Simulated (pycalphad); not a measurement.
CALPHAD calculation (pycalphad, COST 507 light-alloy database (1999)), 1 atm. These are 1990s assessments: newer ones move some temperatures and phases. Diffusion is slow at the low end, where real alloys seldom reach equilibrium.

Molar enthalpy of Cr-72.15Al (at.%) in equilibrium (SER reference):

| T (°C) | H (kJ/mol) | phases |
|---|---|---|
| 2127 | 76.43 | LIQUID |
| 2027 | 72.75 | LIQUID |
| 1927 | 69.06 | LIQUID |
| 1827 | 65.39 | LIQUID |
| 1727 | 61.73 | LIQUID |
| 1627 | 58.12 | LIQUID |
| 1527 | 54.54 | LIQUID |
| 1427 | 51.01 | LIQUID |
| 1327 | 47.53 | LIQUID |
| 1227 | 40.80 | LIQUID + AL8CR5_H |
| 1127 | 27.44 | AL9CR4_H + LIQUID |
| 1027 | 16.56 | AL9CR4_L + LIQUID |
| 927 | 8.82 | AL9CR4_L + AL4CR |
| 827 | 5.56 | AL9CR4_L + AL4CR |
| 727 | 2.32 | AL9CR4_L + AL4CR |
| 627 | -0.96 | AL9CR4_L + AL4CR |
| 527 | -4.09 | AL9CR4_L + AL4CR |
| 427 | -7.05 | AL9CR4_L + AL4CR |
| 327 | -9.88 | AL9CR4_L + AL4CR |
| 227 | -12.61 | AL9CR4_L + AL4CR |

Cooling from 1327 °C to 927 °C, across the freezing range, releases 38.7 kJ/mol, or 1140 J/g. The slope is 35 J/(mol K) in the liquid and 33 J/(mol K) just below the solidus, where it includes any heat of precipitation. Liquidus 1259 °C, solidus 1025 °C. Changes were sought between steps of 100 K, so a narrower field can be missed.

Database names, with the compositions (at.%) that they take in these runs: AL8CR5_H: Al 62 Cr 38; AL9CR4_H: Al 69 Cr 31; AL9CR4_L: Al 69 Cr 31; AL4CR: Al 80 Cr 20.
